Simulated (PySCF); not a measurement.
Computed with PySCF with PBE0-D3(BJ)/def2-TZVP // PBE0-D3(BJ)/def2-SVP. Isolated molecules, 0 K electronic values unless said otherwise. One relaxed conformer stands for a flexible species; it need not be the lowest. Delta-SCF ions had no search for a lower state. 

Reference species (SMILES): `[Ga]([I])([I])[I]` (neutral, multiplicity 1).

| Property | Value |
|---|---|
| vertical ionisation energy (Delta-SCF) | 9.43 eV |
| LUMO | -2.55 eV |

Changed species: `[Ga]([N](C)C)([N](C)C)[I]` (C–N–Ga–I torsion -16°, I–Ga–N–C torsion 161°) (1 of 3 N(CH3)2 replaced by I; the reference has 3 of 3 N(CH3)2 replaced by I).

### Question
What does the change do to the vertical ionisation energy (Delta-SCF) and LUMO?

### Answer
the vertical ionisation energy (Delta-SCF) decreases by 1.83 eV, to 7.60 eV; the LUMO rises by 2.05 eV, to -0.50 eV.
